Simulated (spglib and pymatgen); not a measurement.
Simulated powder pattern, Co Kα, λ = 1.79026 Å (kinematic, ideal powder, no thermal factors, no anomalous dispersion; the 14 strongest lines at most, above 1 %, up to 2θ = 90°):

```
2θ (°)  I/Imax (%)
------  ----------
15.43           25
19.00           79
25.56           35
26.25           83
26.44           33
26.86           55
29.02           50
30.89          100
31.15           31
33.16           74
33.95           50
36.80           27
38.55           35
39.36           25
```

**Question.** Which structure gives this pattern?
A. ZnH4(IO4)2, P-1 (No. 2), a = 4.9901 Å, b = 6.7560 Å, c = 10.9895 Å, α = 99.10°, β = 91.50°, γ = 91.30°
B. Zn2SiH2O5, Imm2 (No. 44), a = 8.5161 Å, b = 10.8812 Å, c = 5.1726 Å, α = β = γ = 90.00°
C. AlH6IO4, C2/c (No. 15), a = 9.6145 Å, b = 14.0548 Å, c = 5.2701 Å, α = γ = 90.00°, β = 123.24°
D. ZnP2H4O4, Pmma (No. 51), a = 6.5575 Å, b = 5.4774 Å, c = 7.5065 Å, α = β = γ = 90.00°

**Answer.** A, ZnH4(IO4)2, P-1 (No. 2), a = 4.9901 Å, b = 6.7560 Å, c = 10.9895 Å, α = 99.10°, β = 91.50°, γ = 91.30°

Other candidates: AlH6IO4, DFT-relaxed, Materials Project mp-1191939; ZnP2H4O4, DFT-relaxed, Materials Project mp-697451; Zn2SiH2O5, DFT-relaxed, Materials Project mp-643814.

The structure is the DFT-relaxed one (GGA, GGA+U or r2SCAN) of Materials Project entry mp-757256. Analysis: spglib and pymatgen, 0.01 Å.
